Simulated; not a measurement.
Spin states of Si(Me)2(OMe)2, started from a rough parent molecule geometry. Each multiplicity (1, 3) was relaxed separately from this start (or a copy with other small noise):

```xyz
19

C     -1.9645    -1.3803     0.6511
O     -0.6150    -0.9604     0.7001
Si     0.0746     0.3637    -0.0346
C     -0.6578     1.9760     0.5525
C      0.0576     0.1268    -1.9017
O      1.5215     0.4022     0.5831
C      2.5830    -0.6372     0.6104
H     -2.0263    -2.3402     1.2226
H     -2.2358    -1.5856    -0.3961
H     -2.6009    -0.6588     1.0676
H     -1.7266     2.0509     0.2209
H     -0.1469     2.8075     0.1470
H     -0.6562     2.0831     1.5997
H      0.4874    -0.7324    -2.2628
H      0.5476     0.9585    -2.4259
H     -0.9917     0.1717    -2.3012
H      3.4519    -0.2218     1.0546
H      2.2093    -1.4039     1.2973
H      2.6886    -1.0198    -0.3845
```

Charge 0. Energies are electronic, without zero-point terms. Runs at multiplicity 5 are not shown (unconverged, doubtful or too high), so this orders the listed states alone. The multiplicity alone is fixed; the spatial state is the one that the search reached.

Results with r2SCAN/def2-SVP (unrestricted):

| state | ΔE (kcal/mol) | <S²> | point group | bonding | Hessian |
|---|---|---|---|---|---|
| singlet | 0.0 | 0.00 | C1 | same bonds, tetrahedral | minimum |
| triplet | 88.9 | 2.01 | C1 | complex of C3H9O2Si + CH3 (closest contact O···H 2.4 Å) | very flat minimum (lowest mode 8 cm⁻¹; its symmetry is not resolved) |

- singlet: distances Si3–O2 1.673 Å, Si3–C4 1.860 Å, Si3–C5 1.872 Å, Si3–O6 1.660 Å; angles at Si3 105, 106, 109, 111, 112, 112°.
- triplet: distances Si3–O2 1.677 Å, Si3–C4 1.875 Å, Si3–O6 1.669 Å; angles at Si3 105, 106, 112°.

triplet: On the way the run lingered on a plateau 2.01 kcal/mol above its end.
triplet: Which piece holds the spin is not read from the run.
triplet: Distances between the pieces and their soft modes are only loosely converged.
